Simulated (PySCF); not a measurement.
Gas-phase reaction: 2 SnF4 + O2 → 2 SnF3 + 2 FO

Computed with PySCF and rigid-rotor harmonic-oscillator thermochemistry at 1 bar. † marks an energy on the PBE0/def2-TZVP geometry and frequencies; other levels use their own. MP2 and CCSD(T) freeze the core. Open shells (unrestricted): O2 (multiplicity 3), SnF3 (multiplicity 2), FO (multiplicity 2); the rest are closed-shell singlets. Spin-orbit splitting is ignored; it lowers the true energy and changes the entropy of FO. Sn: scalar-relativistic def2 core potential, no spin-orbit coupling. SnF3: computed as isolated molecules; such fragments, hydroxides, amides, oligomers or adducts are transient or little studied in the gas. MP2 isn't extrapolated to the basis-set limit. CCSD(T) isn't extrapolated to the basis-set limit.

| level | ΔH°(298 K), kJ |
|---|---|
| BLYP/def2-TZVP† | 845 |
| CCSD(T)/def2-SVP† | 950 |
| HF/def2-TZVP† | [?] |
| M06-2X/def2-TZVP† | 969 |
| MP2/def2-TZVPP† | 1053 |
| PBE/def2-TZVP† | [?] |
| PBE0/def2-QZVP† | [?] |
| PBE0/def2-SVP† | 882 |
| PBE0/def2-TZVP | [?] |
| ωB97X-V/def2-TZVP† | 952 |

Question: Complete the blanks.

Answer: 
- HF/def2-TZVP†, ΔH°(298 K), kJ: 862
- PBE/def2-TZVP†, ΔH°(298 K), kJ: 875
- PBE0/def2-QZVP†, ΔH°(298 K), kJ: 925
- PBE0/def2-TZVP, ΔH°(298 K), kJ: 915
